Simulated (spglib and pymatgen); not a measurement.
YbCu4Pd in F-43m

Space group F-43m (No. 216); a = b = c = 6.995 Å, α = β = γ = 90.00°

```tsv
atom	site	symmetry	x	y	z
Yb	4a	-43m	0.0000	0.0000	0.0000
Cu	16e	.3m	0.3754	0.3754	0.3754
Pd	4d	-43m	0.7500	0.7500	0.7500
```

In the conventional cell, repeated periodically, the Yb atom at (0.0000, 0.0000, 0.0000) of the first cell is removed; no atom relaxes.

Which space group has the crystal after this change?

Cubic, point group -43m (order 24, from 24), Pearson symbol cP23. Geometry alone; nothing is said of energy. Sites in one of the equivalent settings:

Space group P-43m (No. 215); a = b = c = 6.9946 Å, α = β = γ = 90.00°

```json
[
 {"atom": "Cu", "site": "12i", "symmetry": "..m", "x": "0.1246", "y": "0.1246", "z": "0.3754"},
 {"atom": "Pd", "site": "4e", "symmetry": ".3m", "x": "0.7500", "y": "0.7500", "z": "0.7500"},
 {"atom": "Yb", "site": "3c", "symmetry": "-42.m", "x": "0.0000", "y": "0.5000", "z": "0.5000"},
 {"atom": "Cu", "site": "4e", "symmetry": ".3m", "x": "0.3754", "y": "0.3754", "z": "0.3754"}
]
```

Coordinates from mp-1077750 of the Materials Project (computed, not measured). (spglib and pymatgen; tolerance 0.01 Å.)
